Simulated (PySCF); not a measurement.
Gas-phase reaction: 2 TiCl3OH + 2 Cl + H2 → 2 TiCl4 + 2 H2O

Computed with PySCF (xtb for GFN2) and rigid-rotor harmonic-oscillator thermochemistry at 1 bar. † marks an energy on the PBE0/def2-TZVP geometry and frequencies; other levels use their own. CCSD(T) freezes the core. 6-31G* has spherical d functions here. Open shells (unrestricted): Cl (multiplicity 2, electronic degeneracy 6); the rest are closed-shell singlets. GFN2 has no spin-polarisation term. Spin-orbit splitting is ignored; it lowers the true energy and changes the entropy of Cl. B3LYP is the form with VWN-RPA correlation. TiCl3OH: computed as isolated molecules; such fragments, hydroxides, amides, oligomers or adducts are transient or little studied in the gas. CCSD(T) isn't extrapolated to the basis-set limit. The harmonic model lacks anharmonicity and excited electronic states, which grow with temperature; levels with a mode under 35 cm⁻¹ are left out. Soft modes under 120 cm⁻¹ make the harmonic entropy rough for TiCl3OH, TiCl4. Warning, large T1 diagnostic: TiCl4, TiCl3OH (CCSD(T)/def2-SVP†). Warning, point group unlike the PBE0 one: TiCl3OH (GFN2-xTB).

ΔH° and ΔS° at 298 K: B3LYP/6-31G* -329 kJ, -149 J/K; B3LYP/def2-TZVP† -408 kJ, -155 J/K; BLYP/def2-TZVP† -408 kJ, -155 J/K; CCSD(T)/def2-SVP† -366 kJ, -155 J/K; GFN2-xTB -403 kJ, -107 J/K.

Problem. With the heat capacities included, give log10 K (1 bar) at 500, 800, 1000, 1400, 2000 K from B3LYP/6-31G*, B3LYP/def2-TZVP†, BLYP/def2-TZVP†, CCSD(T)/def2-SVP†, GFN2-xTB.

Solution. 
| T (K) | B3LYP/6-31G* | B3LYP/def2-TZVP† | BLYP/def2-TZVP† | CCSD(T)/def2-SVP† | GFN2-xTB |
|---|---|---|---|---|---|
| 500 | 26.4 | 34.4 | 34.4 | 30.0 | 36.4 |
| 800 | 13.2 | 18.0 | 18.0 | 15.3 | 20.3 |
| 1000 | 8.7 | 12.5 | 12.5 | 10.3 | 14.8 |
| 1400 | 3.4 | 6.1 | 6.1 | 4.5 | 8.5 |
| 2000 | -0.6 | 1.1 | 1.1 | 0.0 | 3.6 |
